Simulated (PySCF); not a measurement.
Gas-phase reaction: Na2 + Cl2 → Na2Cl2

Computed with PySCF and rigid-rotor harmonic-oscillator thermochemistry at 1 bar. 'Table' is the NASA 1993 thermochemical table (part measured, part estimated). After a fit of one offset per element over all species, the range-separated, M06-2X, PBE0/def2-QZVP and CCSD(T)/def2-TZVPP enthalpies, where run, lie to one side of the table for Na2 (-22 kJ/mol): a fault of the table's entry, another state or a shared error of the levels is possible; this was not checked at source. † marks an energy on the PBE0/def2-TZVP geometry and frequencies. All species are closed-shell singlets. B3LYP is the form with VWN-RPA correlation. The table's entry may be an old estimate for Na2, Na2Cl2 (not checked at source).

ωB97M-V/def2-TZVP† gives ΔH°(298 K) = -691.7 kJ.

Q: What does B3LYP/def2-TZVP† give, and where does the table lie?

A: B3LYP/def2-TZVP†: -663.6 kJ. Table: -708.1 kJ.
